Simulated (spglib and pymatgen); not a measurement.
# ZnH₁₂(SO₆)₂ in P-1

Space group P-1 (No. 2); a = 6.541 Å, b = 6.749 Å, c = 7.022 Å, α = 101.81°, β = 96.43°, γ = 94.65°

| atom | site | symmetry | x | y | z |
|---|---|---|---|---|---|
| Zn | 1a | -1 | 0.0000 | 0.0000 | 0.0000 |
| H | 2i | 1 | 0.2021 | 0.0668 | 0.3896 |
| H | 2i | 1 | 0.1827 | 0.8313 | 0.2933 |
| H | 2i | 1 | 0.2989 | 0.1527 | 0.8195 |
| H | 2i | 1 | 0.3911 | 0.1827 | 0.0426 |
| H | 2i | 1 | 0.8158 | 0.3237 | 0.1711 |
| H | 2i | 1 | 0.0570 | 0.4023 | 0.1897 |
| S | 2i | 1 | 0.4934 | 0.5464 | 0.3584 |
| O | 2i | 1 | 0.3585 | 0.2704 | 0.6060 |
| O | 2i | 1 | 0.2764 | 0.5829 | 0.3120 |
| O | 2i | 1 | 0.5549 | 0.3701 | 0.2240 |
| O | 2i | 1 | 0.1234 | 0.9595 | 0.2856 |
| O | 2i | 1 | 0.2939 | 0.0934 | 0.9359 |
| O | 2i | 1 | 0.9456 | 0.2995 | 0.1153 |

**Question.** List all atoms of the conventional cell.

**Answer.** 27 atoms, in fractional coordinates:

| atom | x | y | z |
|---|---|---|---|
| Zn | 0.0000 | 0.0000 | 0.0000 |
| H | 0.2021 | 0.0668 | 0.3896 |
| H | 0.7979 | 0.9332 | 0.6104 |
| H | 0.1827 | 0.8313 | 0.2933 |
| H | 0.8173 | 0.1687 | 0.7067 |
| H | 0.2989 | 0.1527 | 0.8195 |
| H | 0.7011 | 0.8473 | 0.1805 |
| H | 0.3911 | 0.1827 | 0.0426 |
| H | 0.6089 | 0.8173 | 0.9574 |
| H | 0.1842 | 0.6763 | 0.8289 |
| H | 0.8158 | 0.3237 | 0.1711 |
| H | 0.0570 | 0.4023 | 0.1897 |
| H | 0.9430 | 0.5977 | 0.8103 |
| S | 0.4934 | 0.5464 | 0.3584 |
| S | 0.5066 | 0.4536 | 0.6416 |
| O | 0.3585 | 0.2704 | 0.6060 |
| O | 0.6415 | 0.7296 | 0.3940 |
| O | 0.2764 | 0.5829 | 0.3120 |
| O | 0.7236 | 0.4171 | 0.6880 |
| O | 0.4451 | 0.6299 | 0.7760 |
| O | 0.5549 | 0.3701 | 0.2240 |
| O | 0.1234 | 0.9595 | 0.2856 |
| O | 0.8766 | 0.0405 | 0.7144 |
| O | 0.2939 | 0.0934 | 0.9359 |
| O | 0.7061 | 0.9066 | 0.0641 |
| O | 0.0544 | 0.7005 | 0.8847 |
| O | 0.9456 | 0.2995 | 0.1153 |

The structure is the DFT-relaxed one (GGA, GGA+U or r2SCAN) of Materials Project entry mp-24345. Worked out with spglib and pymatgen to 0.01 Å.
